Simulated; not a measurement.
# CaCu3 (built on the sites of a database entry of MgAg3): from the cell to its phonons, part 2 of 2

Task: relax CaCu3 (built on the sites of a database entry of MgAg3), then find its harmonic phonons.

DFT PBEsol, scalar-relativistic, plane waves, PAW.

So far. Step 4 (Tight relaxation): The forces vanish by symmetry and the pressure is 0.005 GPa, within the tolerances set. The cell now holds 15.70 Å³/atom. The relaxed cell has a = 3.975 Å (conventional setting).

The structure was built from a prototype and need not be the compound's stable phase.

### 5. Modes at Γ

The zone centre comes first: it holds the modes that light can see, as far as symmetry allows. No field response is asked, since the mesh shows no gap.

input.yaml reads:

```yaml
crystal:
  lattice:
    - [3.9752433592, 0.0, 0.0]
    - [0.0, 3.9752433592, 0.0]
    - [0.0, 0.0, 3.9752433592]
  atoms:
    - { symbol: Ca, position: [0.0, 0.0, 0.0] }
    - { symbol: Cu, position: [0.0, 0.5, 0.5] }
    - { symbol: Cu, position: [0.5, 0.0, 0.5] }
    - { symbol: Cu, position: [0.5, 0.5, 0.0] }
kpoints:
  mp_grid: { grid: [10, 10, 10] }
hamiltonian:
  xc: pbesol
scf:
  occupations: { method: methfessel_paxton, width: 0.15 }
output:
  eigenvalues: true
phonons:
  method: dfpt
```

Command:

```console
> dft run input.yaml --threads 8 --pin off --max-ram 14336MiB --backend cpu --events-out ev --progress --plain --runs-dir out
```

Numbers of over 12 decimals in the logs are rounded to 6 here.

What it wrote:

```text
zone centre: on kpoints.mp_grid the ground state, and the responses unless they are solved on pairs of k-points, stand on 216 of the mesh's 1000 k-points, reduced under 8 symmetry operations, with k and −k counted as one. Each operation leaves every solved displacement unchanged or reverses it
[...]
Crystal: 4 atoms, lattice volume = 62.819 Å³
Basis set: ecut = 420 eV, 1237 PW (Γ), exchange–correlation on 54×54×54 points (8 copies of the dense FFT grid, shifted against one another)
Bands: 41, of which v1, the nominal top of the filled ones, is band 34 counted from 1 (33 counted from 0)
Symmetry: 48 space group operations
k-points: 216 of 1000 (irreducible under 8 space group operations)
[...]
SCF iter   1: F=—  HF=-21559.201593 eV  |F-HF|=—  |Δ(HF+E_count)|=         —  Δρ=1.61e-2  dr2=9.28e-2  ethr=1.77e-3  ⟨swp⟩=8.0  Hψ=38643  notcnv=0
[...]
SCF iter  10: F=-21559.179357 eV  HF=-21559.179357 eV  |F-HF|=0.00e0  |Δ(HF+E_count)|=  7.28e-12  S|Δr|=    0.00e0  Δρ=6.85e-8  dr2=3.62e-12  ethr=1.00e-12  ⟨swp⟩=8.9  Hψ=42477  notcnv=0
SCF 1 converged in 10 iterations: F = -21559.179357 eV  dr2 = 3.62e-12
[...]
DFPT response loops at Γ: preconditioner auto → Kerker (q_TF=auto, 2.758 Å⁻¹) (partly filled bands, converged f_vac=0.000); β = 1.00, the filter's whole step (`scf.mixing.beta` (0.50) is not read by the response loops under this deck's `scf.mixing.preconditioner`; to damp them name `kerker` or `kerker_dos`, under which they read `scf.mixing.beta`, and type it under 1.00, their step now; both keys bind the ground state too); Broyden in place of MSR1
SCF converged after 10 iterations
[...]
Free energy (F): -21559.179357 eV
[...]
Internal energy: -21559.180881 eV  (E = F + TS)
E sigma→0 (E₀):  -21559.179738 eV
Entropy (-TS):   0.001524 eV (0.381 meV/atom)
Fermi energy:    12.746592 eV
[...]
--- Band table (eV; the first three rows and the last of 216) ---
  k-point 0: bands = [... 30 lower, 10.7834, 10.7834, 14.5194, 14.5194, 14.5891, 14.5891, 14.5891, 17.9049, ... 3 higher]
  k-point 1: bands = [... 30 lower, 10.7125, 10.7835, 13.3953, 14.5290, 14.6097, 14.6097, 15.4950, 17.8898, ... 3 higher]
  k-point 2: bands = [... 30 lower, 10.5283, 10.7836, 12.1653, 14.5577, 14.6275, 14.6275, 16.2214, 17.8872, ... 3 higher]
  k-point 215: bands = [... 30 lower, 10.6459, 11.7794, 13.0029, 13.0029, 13.0029, 13.0412, 13.0412, 13.0412, ... 3 higher]
--- Phonons (Γ-DFPT): 3 representative perturbations + reference, on 216 of 1000 k-points (Σ response iterations 11) ---
  k mesh reduced under 8 symmetry operations, with k and −k counted as one. Each operation leaves every solved displacement unchanged or reverses it
  ASR residual: 3.197e-5 → 0.000e0 eV/Å²; symmetrization residual: 1.218e-5 eV/Å²
  ASR residual per site (eV/Å²): 4.01e-6 3.20e-5 3.20e-5 3.20e-5
  Γ frequencies (cm⁻¹): -48.86 -48.86 -48.86 0.00 0.00 0.00 140.13 140.13 140.13 250.24 250.24 250.24
  non-analytic LO–TO correction: not included (Born effective charges unavailable; polar crystals: no LO–TO splitting at Γ)
```

The job ended after 68 s (8 threads of Arm Neoverse N1, shared host; peak memory 1.9 GiB; 8 min of CPU time).

Reading the cycles: dr2 is the Hartree energy of the density residual (eV), the measure of convergence; HF is the Harris–Foulkes estimate of the energy, which meets the free energy F at convergence.

This step gave:

```
sum-rule residual before enforcement                    : 3.20e-5 eV/Å²
point group                                             : m-3m
highest optical mode at the zone centre (no LO-TO term) : 250.2 cm⁻¹
lowest optical zone-centre mode                         : -48.86 cm⁻¹
```

Patterns of degenerate modes are one choice out of their space. Modes at Γ, with each element's share of the kinetic energy (negative means imaginary):

```tsv
mode	frequency (cm⁻¹)	symmetry	Ca %	Cu %
1	-48.9	T1u	9	91
2	-48.9	T1u	9	91
3	-48.9	T1u	9	91
4	0.0	acoustic	17	83
5	0.0	acoustic	17	83
6	0.0	acoustic	17	83
7	140.1	T2u	0	100
8	140.1	T2u	0	100
9	140.1	T2u	0	100
10	250.2	T1u	74	26
11	250.2	T1u	74	26
12	250.2	T1u	74	26
```

Displacements in mode 3 (-48.9 cm⁻¹), the largest set to 1:
```
Ca1 -0.44 -0.19 -0.43
Cu2  1.00 -0.15 -0.35
Cu3 -0.36  0.43 -0.35
Cu4 -0.36 -0.15  0.97
```

Displacements in mode 10 (250.2 cm⁻¹), the largest set to 1:
```
Ca1  1.00  0.00  0.00
Cu2  0.04  0.00  0.00
Cu3 -0.33  0.00  0.00
Cu4 -0.33  0.00  0.00
```

Before it was imposed, the acoustic sum rule was missed by 3.2e-5 eV/Å². Small misses are needed for a sound result but don't prove that mesh and cutoff are converged. The lowest optical mode is imaginary, 48.9i cm⁻¹, so the energy falls along it.

### 6. Phonons on a q mesh

Stability and thermal properties need the whole zone. Linear response on a 2×2×2 q mesh gives force constants as far as a supercell of that size would.

Changes to input.yaml since step 5:

```diff
@@ -20 +20,8 @@
   method: dfpt
+  qmesh: [2, 2, 2]
+  temperatures: { t_max: 1000, t_step: 50 }
+  qpath:
+    path:
+      - [[0.0, 0.0, 0.0], [0.0, 0.5, 0.0], [0.5, 0.5, 0.0], [0.0, 0.0, 0.0], [0.5, 0.5, 0.5], [0.0, 0.5, 0.0]]
+      - [[0.5, 0.5, 0.5], [0.5, 0.5, 0.0]]
+    npoints: 10
```

What it wrote:

```text
[...]
Crystal: 4 atoms, lattice volume = 62.819 Å³
Basis set: ecut = 420 eV, 1237 PW (Γ), exchange–correlation on 54×54×54 points (8 copies of the dense FFT grid, shifted against one another)
Bands: 41, of which v1, the nominal top of the filled ones, is band 34 counted from 1 (33 counted from 0)
Symmetry: 48 space group operations
k-points: 56 of 1000
[...]
SCF iter   1: F=—  HF=-21559.201645 eV  |F-HF|=—  |Δ(HF+E_count)|=         —  Δρ=1.65e-2  dr2=9.75e-2  ethr=1.77e-3  ⟨swp⟩=8.0  Hψ=9984  notcnv=0
[...]
SCF iter  10: F=-21559.179357 eV  HF=-21559.179357 eV  |F-HF|=0.00e0  |Δ(HF+E_count)|=  3.64e-12  S|Δr|=    0.00e0  Δρ=7.43e-8  dr2=5.14e-12  ethr=1.00e-12  ⟨swp⟩=8.8  Hψ=10980  notcnv=0
SCF 1 converged in 10 iterations: F = -21559.179357 eV  dr2 = 5.14e-12
[...]
phonons: the bands overlap, so this run is a metal and interpolates without the dipole-dipole term. If the crystal is really an insulator or semiconductor, its LO-TO splitting is missing
NSCF: frozen V_eff on 56 k-points
[...]
DFPT response loops at q = (0, 0, 0) (fractional): preconditioner auto → Kerker (q_TF=auto, 2.758 Å⁻¹) (partly filled bands, converged f_vac=0.000); β = 1.00, the filter's whole step (`scf.mixing.beta` (0.50) is not read by the response loops under this deck's `scf.mixing.preconditioner`; to damp them name `kerker` or `kerker_dos`, under which they read `scf.mixing.beta`, and type it under 1.00, their step now; both keys bind the ground state too); Broyden in place of MSR1
[...]
SCF converged after 10 iterations
[...]
Free energy (F): -21559.179357 eV
[...]
Internal energy: -21559.180881 eV  (E = F + TS)
E sigma→0 (E₀):  -21559.179738 eV
Entropy (-TS):   0.001524 eV (0.381 meV/atom)
Fermi energy:    12.746592 eV
[...]
--- Band table (eV; the first three rows and the last of 56) ---
  k-point 0: bands = [... 30 lower, 10.7834, 10.7834, 14.5194, 14.5194, 14.5891, 14.5891, 14.5891, 17.9049, ... 3 higher]
  k-point 1: bands = [... 30 lower, 10.7125, 10.7835, 13.3953, 14.5290, 14.6097, 14.6097, 15.4950, 17.8898, ... 3 higher]
  k-point 2: bands = [... 30 lower, 10.5283, 10.7836, 12.1653, 14.5577, 14.6275, 14.6275, 16.2214, 17.8872, ... 3 higher]
  k-point 55: bands = [... 30 lower, 10.6459, 11.7794, 13.0029, 13.0029, 13.0029, 13.0412, 13.0412, 13.0412, ... 3 higher]
--- Phonons (Γ-DFPT): 3 representative perturbations + reference (Σ response iterations 11) ---
  ASR residual: 3.710e-5 → 0.000e0 eV/Å²; symmetrization residual: 1.246e-5 eV/Å²
  ASR residual per site (eV/Å²): 2.12e-5 3.71e-5 3.71e-5 3.71e-5
[...]
--- Phonons (arbitrary-q DFPT): 4 irreducible q on the 2×2×2 mesh ---
  q = [0.0000, 0.0000, 0.0000] (star 1, of the zone-centre solve; hermiticity 3.68e-6, symmetrization 5.78e-12): -48.86 -48.86 -48.86 0.00 0.00 0.00 140.13 140.13 140.13 250.24 250.24 250.24
  q = [0.0000, 0.0000, -0.5000] (star 3, 7 solved perturbations in 1332 linear systems a pass and spin channel, the states on 216 of 1000 k-point pairs; hermiticity 2.01e-6, symmetrization 9.05e-13): -48.58 -48.58 -16.20 72.72 72.72 129.73 131.72 134.05 134.05 237.21 237.21 239.41
[...]
sum rule: each row above includes the acoustic sum rule's correction from the zone centre's row sums; it moved no ω² by more than (0.40 cm⁻¹)²
  mesh force constants: q→R imaginary residual 1.76e-17; ASR residual 3.710e-5 → 0.000e0 eV/Å²; symmetrization residual 2.665e-15 eV/Å²
  interpolated dispersion: 62 rows × 12 modes
  density of states and harmonic sums: on the 16×16×16 q-mesh, interpolated from the force constants of a 2×2×2 supercell (no non-analytic term)
  largest difference from the sums on the solved wave vectors: F 2.52e-1 eV, S 3.25e-4 and C_V 7.60e-5 eV/K
  zero-point energy: 0.085535 eV/cell   skipped modes (ω ≤ 0): 421, of them read as no rigid motion or as one in doubt: 418 (2.406e0 modes/cell left out, lowest -61.56 cm⁻¹)   left out of the sums: 2.01e-1 of the cell's modes: C_V's classical limit lies that fraction below 3 k_B per atom; for a crystal, a wire or a layer, F and S can be off by more, and a phonons.interpolated_qmesh denser along its periods is the remedy for the sampling
```

Run time: 5 min. Hardware: 8 threads; peak memory 1.7 GiB.

This step gave:

```yaml
sum_rule_residual_before_enforcement: 3.71e-5 eV/Å²
lowest_frequency_on_the_path: -61.56 cm⁻¹
highest_frequency_on_the_path_or_at_a_solved_wavevector: 257.1 cm⁻¹
lowest_mode_on_the_q_mesh_acoustic_modes_at_gamma_apart: -61.56 cm⁻¹
```

Frequencies (cm⁻¹) solved at each irreducible wavevector; negative means imaginary. Frequencies by wavevector, by row:

```tsv
q in reciprocal lattice units	star	mode 1	mode 2	mode 3	mode 4	mode 10	mode 11	mode 12
0 0 0	1	-48.9	-48.9	-48.9	0	250.2	250.2	250.2
0 0 -0.5	3	-48.6	-48.6	-16.2	72.7	237.2	237.2	239.4
0 -0.5 -0.5	3	-51.6	-40.7	51.1	80.2	209.4	254.2	254.2
-0.5 -0.5 -0.5	1	-61.6	-61.6	-61.6	-57	257.1	257.1	257.1
```

Interpolated from a 2×2×2 q mesh, rough between the solved points. Phonon branches along the path, in cm⁻¹:

```tsv
point	branch 1	branch 2	branch 3	branch 4	branch 9	branch 10	branch 11	branch 12
Γ	-49	-49	-49	0	140	250	250	250
halfway	-47	-47	-33	49	137	244	244	246
X	-49	-49	-16	73	134	237	237	239
halfway	-50	-45	34	79	138	226	246	248
M	-52	-41	51	80	146	209	254	254
halfway	-48	-47	8	60	138	236	236	254
Γ	-49	-49	-49	0	140	250	250	250
halfway	-48	-48	27	46	139	223	252	252
R	-62	-62	-62	-57	146	257	257	257
halfway	-49	-49	25	39	140	234	250	252
X	-49	-49	-16	73	134	237	237	239
jump to R	-62	-62	-62	-57	146	257	257	257
halfway	-53	-50	23	23	146	239	256	256
M	-52	-41	51	80	146	209	254	254
```

Tetrahedra on a 16×16×16 mesh, mean over bins of 5 cm-1. Interpolated from a 2×2×2 q mesh, rough between the solved points. The phonon density of states by wavenumber; read off at these points:

```tsv
wavenumber (cm⁻¹)	phonon density of states (1/cm⁻¹/cell)
-62	6.0e-5
-48	0.292
-32	0.00898
-18	0.0085
-2	0.00675
12	0.00951
28	0.0248
42	0.0499
48	0.0517
58	0.0392
72	0.0412
88	0.0239
108	0.0253
122	0.0338
138	0.215
152	0
168	0
182	0
198	0
212	0.00274
228	0.0613
242	0.0827
252	0.187
258	0.0256
```

The partial phonon density of states has structure finer than the step of the table below, so its rows give means over 20 cm⁻¹, whole bins alone (the curve runs from -70.1 to 275 cm⁻¹). Peaks (cm⁻¹: height): Ca 253.0: 0.123; Cu -48.4: 0.246, 44.8: 0.0547, 135.9: 0.218, 253.0: 0.0324.

Phonopy on the run's constants, 15x15x15 mesh, Gaussian sigma 2.5 cm-1. Interpolated from a 2×2×2 q mesh, rough between the solved points. Table of partial phonon density of states by wavenumber; means over each step; values in 1/cm⁻¹/cell:

```tsv
wavenumber (cm⁻¹)	Ca	Cu
-60	4.9e-4	0.0331
-40	0.00143	0.0741
-20	5.7e-4	0.00913
0	4.6e-4	0.00408
20	0.00103	0.0146
40	0.00411	0.0393
60	0.00778	0.0308
80	0.00572	0.0253
100	0.00281	0.0192
120	0.00191	0.0502
140	2.2e-4	0.123
160	0	3.9e-4
180	0	0
200	1.5e-4	5.0e-6
220	0.0204	0.00238
240	0.0629	0.0136
260	0.0401	0.0106
```

Symmetry leaves 4 wavevectors to solve. The lowest mode among them, the acoustic zeros apart, lies at q = (-0.5, -0.5, -0.5) and is imaginary, 61.6i cm⁻¹, so the energy falls along it.

### 7. Isotope substitution, element Ca, natural mass 40.078 amu

An isotope changes the mass and not the force constants, so no new electronic calculation is needed; the shifts show which modes move this element.

The same force constants with the mass of Ca changed from 40.078 to 47.953 u (phonopy, no LO-TO term). Both lists are sorted by frequency; levels can cross, so a row need not hold one and the same mode. Modes under 3 cm⁻¹ are left out. Isotope shifts, by row, the first 40 of 45 rows:

```tsv
q	rank	natural mass (cm⁻¹)	changed mass (cm⁻¹)
0 0 0	1	-48.86	-48.46
0 0 0	2	-48.86	-48.46
0 0 0	3	-48.86	-48.46
0 0 0	7	140.1	140.1
0 0 0	8	140.1	140.1
0 0 0	9	140.1	140.1
0 0 0	10	250.2	234.6
0 0 0	11	250.2	234.6
0 0 0	12	250.2	234.6
0 0 -0.5	1	-48.58	-48.58
0 0 -0.5	2	-48.58	-48.58
0 0 -0.5	3	-16.2	-16.2
0 0 -0.5	4	72.72	71.3
0 0 -0.5	5	72.72	71.3
0 0 -0.5	6	129.7	129.7
0 0 -0.5	7	131.7	131.7
0 0 -0.5	8	134.1	134.1
0 0 -0.5	9	134.1	134.1
0 0 -0.5	10	237.2	218.9
0 0 -0.5	11	237.2	221.2
0 0 -0.5	12	239.4	221.2
0 -0.5 -0.5	1	-51.57	-51.57
0 -0.5 -0.5	2	-40.74	-40.74
0 -0.5 -0.5	3	51.08	51.08
0 -0.5 -0.5	4	80.25	78.82
0 -0.5 -0.5	5	80.25	78.82
0 -0.5 -0.5	6	124.6	124.6
0 -0.5 -0.5	7	127	127
0 -0.5 -0.5	8	127	127
0 -0.5 -0.5	9	146.2	146.2
0 -0.5 -0.5	10	209.4	191.4
0 -0.5 -0.5	11	254.2	236.7
0 -0.5 -0.5	12	254.2	236.7
-0.5 -0.5 -0.5	1	-61.56	-60.13
-0.5 -0.5 -0.5	2	-61.56	-60.13
-0.5 -0.5 -0.5	3	-61.56	-60.13
-0.5 -0.5 -0.5	4	-57.03	-57.03
-0.5 -0.5 -0.5	5	-57.03	-57.03
-0.5 -0.5 -0.5	6	45.91	45.91
-0.5 -0.5 -0.5	7	145.7	145.7
```

A mode of this element alone would shift by -8.58 %. The highest zone-centre frequency without the field goes from 250.2 to 234.6 cm⁻¹ (-6.3 %).

### 8. Isotope substitution, element Cu, natural mass 63.546 amu

The same for Cu, from 63.55 to 64.93 u.

The same force constants with the mass of Cu changed from 63.546 to 64.928 u (phonopy, no LO-TO term). Both lists are sorted by frequency; levels can cross, so a row need not hold one and the same mode. Modes under 3 cm⁻¹ are left out. Isotope shifts, by row, the first 40 of 45 rows:

```tsv
q	rank	natural mass (cm⁻¹)	changed mass (cm⁻¹)
0 0 0	1	-48.86	-48.38
0 0 0	2	-48.86	-48.38
0 0 0	3	-48.86	-48.38
0 0 0	7	140.1	138.6
0 0 0	8	140.1	138.6
0 0 0	9	140.1	138.6
0 0 0	10	250.2	249.5
0 0 0	11	250.2	249.5
0 0 0	12	250.2	249.5
0 0 -0.5	1	-48.58	-48.06
0 0 -0.5	2	-48.58	-48.06
0 0 -0.5	3	-16.2	-16.03
0 0 -0.5	4	72.72	72.1
0 0 -0.5	5	72.72	72.1
0 0 -0.5	6	129.7	128.3
0 0 -0.5	7	131.7	130.3
0 0 -0.5	8	134.1	132.6
0 0 -0.5	9	134.1	132.6
0 0 -0.5	10	237.2	236.7
0 0 -0.5	11	237.2	236.7
0 0 -0.5	12	239.4	239.4
0 -0.5 -0.5	1	-51.57	-51.02
0 -0.5 -0.5	2	-40.74	-40.3
0 -0.5 -0.5	3	51.08	50.54
0 -0.5 -0.5	4	80.25	79.55
0 -0.5 -0.5	5	80.25	79.55
0 -0.5 -0.5	6	124.6	123.2
0 -0.5 -0.5	7	127	125.6
0 -0.5 -0.5	8	127	125.6
0 -0.5 -0.5	9	146.2	144.6
0 -0.5 -0.5	10	209.4	209.4
0 -0.5 -0.5	11	254.2	253.8
0 -0.5 -0.5	12	254.2	253.8
-0.5 -0.5 -0.5	1	-61.56	-61.07
-0.5 -0.5 -0.5	2	-61.56	-61.07
-0.5 -0.5 -0.5	3	-61.56	-61.07
-0.5 -0.5 -0.5	4	-57.03	-56.42
-0.5 -0.5 -0.5	5	-57.03	-56.42
-0.5 -0.5 -0.5	6	45.91	45.42
-0.5 -0.5 -0.5	7	145.7	144.2
```

A mode of this element alone would shift by -1.07 %. The highest zone-centre frequency without the field goes from 250.2 to 249.5 cm⁻¹ (-0.3 %).

### 9. Results

| Property | Result |
| --- | --- |
| space group after relaxation (within 0.01 Å) | Pm-3m |
| volume per atom | 15.7 Å³ |
| electronic character | no gap on this mesh |
| highest optical mode at the zone centre (no LO-TO term) | 250 cm⁻¹ |
| lowest optical zone-centre mode | -48.9 cm⁻¹ |
| lowest mode on the q mesh (acoustic modes at Γ apart) | -61.6 cm⁻¹ |
| highest frequency on the path or at a solved wavevector | 257 cm⁻¹ |
| imaginary modes on the 2×2×2 q mesh | yes |

In words: Modes are clearly imaginary (beyond 10i cm⁻¹) at 4 of the 4 irreducible wavevectors, most at q = (-0.5, -0.5, -0.5) (61.6i cm⁻¹), so this structure is not a minimum of the energy. The optical modes at Γ span -49 to 250 cm⁻¹ (negative means imaginary). The highest mode in this list at Γ, 250.2 cm⁻¹, is mostly motion of Ca (74 % of the kinetic energy). The q mesh stands for a supercell only 8.0 Å across, so branches between the solved wavevectors are rough. With no gap, or one that is small against the smearing, the frequencies hang on the k mesh and the smearing, most of all near Kohn anomalies. The phonon runs are without spin polarisation, although the cell has an odd electron count. The starting cell was built on a prototype and not taken from a measurement, so the phase need not exist. These are harmonic frequencies at zero temperature: anharmonic shifts, linewidths and thermal expansion are left out.

[Logs are printed without paths, hosts, clocks, repeated set-up lines and the standing remarks that a program may print on its own settings, such as how far it seeks lower states.]

[Hosts, paths, dates, database ids (printed as entryN), source tags and the programs' standing remarks are cut or masked in the printed files.]
